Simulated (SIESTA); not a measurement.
A self-consistent single point of CsCaH3 (Pm-3m, 5 atoms in the cell) with SIESTA.

Method: GGA PBEsol, numerical atomic orbitals DZP, PseudoDojo PBEsol standard norm-conserving potentials (rewritten from UPF to PSML) (SIESTA).

The change in words: lattice scaled by 0.98. Reference geometry:
```yaml
crystal:
  lattice:
    - [4.62119, 0.00000, 0.00000]
    - [0.00000, 4.62119, 0.00000]
    - [0.00000, 0.00000, 4.62119]
  atoms:
    - { symbol: Cs, position: [0.00000, 0.00000, 0.00000] }
    - { symbol: Ca, position: [0.50000, 0.50000, 0.50000] }
    - { symbol: H, position: [0.50000, 0.00000, 0.50000] }
    - { symbol: H, position: [0.00000, 0.50000, 0.50000] }
    - { symbol: H, position: [0.50000, 0.50000, 0.00000] }
```

Reference input (self-consistent single point, DFT, GGA PBEsol, numerical atomic orbitals DZP, PseudoDojo PBEsol standard norm-conserving potentials (rewritten from UPF to PSML)): XC.functional = GGA; XC.authors = PBEsol; potentials = PseudoDojo PBEsol standard; PAO.BasisSize = DZP; PAO.EnergyShift = 0.005 Ry; MeshCutoff = 400 Ry; kgrid.MonkhorstPack = 6 6 6; OccupationFunction = FD; ElectronicTemperature = 10 meV; MaxSCFIterations = 150; SCF.Mixer.Method = Pulay; SCF.Mixer.Weight = 0.25. This run's input differs from it in these lines:

```diff
@@ -13,5 +13,5 @@
 %block LatticeVectors
-     8.732783470    0.000000000    0.000000000
-     0.000000000    8.732783470    0.000000000
-     0.000000000    0.000000000    8.732783470
+     8.558127423    0.000000000    0.000000000
+     0.000000000    8.558127423    0.000000000
+     0.000000000    0.000000000    8.558127423
 %endblock LatticeVectors
@@ -20,6 +20,6 @@
      0.000000000    0.000000000    0.000000000  1
-     2.310595000    2.310595000    2.310595000  2
-     2.310595000    0.000000000    2.310595000  3
-     0.000000000    2.310595000    2.310595000  3
-     2.310595000    2.310595000    0.000000000  3
+     2.264383000    2.264383000    2.264383000  2
+     2.264383000    0.000000000    2.264383000  3
+     0.000000000    2.264383000    2.264383000  3
+     2.264383000    2.264383000    0.000000000  3
 %endblock AtomicCoordinatesAndAtomicSpecies
```

Output, abridged:

```
        iscf     Eharris(eV)        E_KS(eV)     FreeEng(eV)     dDmax    Ef(eV) dHmax(eV)
   scf:    1    -1723.625705    -1732.988752    -1732.988752  1.356303 -4.231133  3.976728
   scf:    2    -1734.536193    -1733.800513    -1733.800513  0.121372 -4.770733  2.388609
   scf:    3    -1734.549420    -1734.255665    -1734.255665  0.238211 -5.623591  0.178913
   scf:    4    -1734.256403    -1734.256102    -1734.256102  0.007176 -5.728273  0.029565
   scf:    5    -1734.256154    -1734.256137    -1734.256137  0.003216 -5.744129  0.006568
   scf:    6    -1734.256145    -1734.256141    -1734.256141  0.001666 -5.744641  0.000288
   scf:    7    -1734.256141    -1734.256141    -1734.256141  0.000048 -5.744894  0.000229
   scf:    8    -1734.256141    -1734.256141    -1734.256141  0.000031 -5.744805  0.000010
   scf:    9    -1734.256141    -1734.256141    -1734.256141  0.000001 -5.744797  0.000003
SCF Convergence by DM+H criterion
max |DM_out - DM_in|         :     0.0000009962
max |H_out - H_in|      (eV) :     0.0000025324
SCF cycle converged after 9 iterations

Using DM_out to compute the final energy and forces

siesta: E_KS(eV) =            -1734.2561

siesta: E_KS - E_eggbox =     -1734.2561

siesta: Atomic forces (eV/Ang):
     1    0.000000    0.000000    0.000000
     2   -0.000000   -0.000000   -0.000000
     3    0.000000   -0.000000    0.000000
     4   -0.000000    0.000000    0.000000
     5    0.000000    0.000000   -0.000000
   Tot   -0.000000   -0.000000   -0.000000
   Max    0.000000
   Res    0.000000    sqrt( Sum f_i^2 / 3N )
   Max    0.000000    constrained

Stress tensor Voigt[x,y,z,yz,xz,xy] (kbar):      -37.12      -37.12      -37.12        0.00        0.00        0.00
   [... lines left out ...]
siesta: FreeEng =     -1734.256141
   [... lines left out ...]
siesta:    -0.023171    0.000000    0.000000
siesta:     0.000000   -0.023171    0.000000
siesta:     0.000000    0.000000   -0.023171

siesta: Cell volume =         92.883729 Ang**3

siesta: Pressure (static):
siesta:                Solid            Molecule  Units
siesta:           0.00025237          0.00025237  Ry/Bohr**3
siesta:           0.02317132          0.02317132  eV/Ang**3
siesta:          37.12455174         37.12455171  kBar
```

The run converged in 9 iterations. Against the reference run the free energy rises by 18.9 meV/atom, the pressure goes from 1.61 to 3.71 GPa and the gap on the mesh goes from 4.389 to 4.562 eV.

The starting cell comes from a database of computed structures (which also holds hypothetical and non-ambient phases and stackings), without a prior relaxation at this level. For this run, on top of that: lattice scaled by 0.98. Values carry the incompleteness of an atom-centred basis. The basis of the alkali or alkaline-earth atoms may lack their empty d shell, which can raise the gap. With a pressure of about 4 GPa the cell is away from its equilibrium volume at this level.

Cost on one core of a shared machine: roughly 40 s.
